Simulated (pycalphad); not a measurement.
Source of the numbers: pycalphad with the COST 507 light-alloy database (1999); pressure 1 atm. The database dates from 1999; later assessments differ in places, in temperatures and in the compounds included. Amounts are mole fractions of atoms.

### Question
Give the equilibrium state of Ti-50Al (at.%) at 1650 K.

### Answer
ALTI, fraction 0.546, with 52.1 Al at.%; hcp, fraction 0.454, with 47.4 Al at.%.

### Question
Give the equilibrium state of Ti-50Al (at.%) at 1750 K.

### Answer
hcp, fraction 0.627, with 48.0 Al at.%; liquid, fraction 0.373, with 53.4 Al at.%.

Database names, with the compositions (at.%) that they take in these runs: ALTI: Al 50-54 Ti 46-50.
